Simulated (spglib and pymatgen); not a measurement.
Film: CsEuCl3, Pm-3m (No. 221), a = b = c = 5.6331 Å, α = β = γ = 90.00°.

Substrate: Cu, Fm-3m (No. 225), a = b = c = 3.5774 Å, α = β = γ = 90.00°; face (111).

**Question.** How well do low-index faces of CsEuCl3 match Cu (111)? Give a small common cell within about 3 % in length and 1 % in angle.

**Answer.** This is not unique; one that fits is lattice matching after Zur and McGill, cells up to 250 Å², about 3 % in length and 1 % in angle, strain as put on the film; geometry alone, chemistry at the interface ignored.

```json
[
 {"film face": "(001)", "film meshes": "6", "substrate meshes": "35", "area (Å²)": "194.0", "side 1 (Å)": "11.59", "side 2 (Å)": "17.71", "angle (°)": "70.9", "strain 1 (%)": "+2.9", "strain 2 (%)": "-0.6"},
 {"film face": "(110)", "film meshes": "4", "substrate meshes": "32", "area (Å²)": "177.3", "side 1 (Å)": "13.39", "side 2 (Å)": "14.08", "angle (°)": "70.2", "strain 1 (%)": "-3.0", "strain 2 (%)": "+2.1"},
 {"film face": "(111)", "film meshes": "3", "substrate meshes": "28", "area (Å²)": "155.2", "side 1 (Å)": "13.39", "side 2 (Å)": "13.39", "angle (°)": "60.0", "strain 1 (%)": "-3.0", "strain 2 (%)": "-3.0"},
 {"film face": "(211)", "film meshes": "none", "substrate meshes": "–", "area (Å²)": "–", "side 1 (Å)": "–", "side 2 (Å)": "–", "angle (°)": "–", "strain 1 (%)": "–", "strain 2 (%)": "–"}
]
```

Cu: Coordinates from mp-30 of the Materials Project (computed, not measured).

The structure is the DFT-relaxed one (GGA, GGA+U or r2SCAN) of Materials Project entry mp-1068377. Analysis: spglib and pymatgen, 0.01 Å.
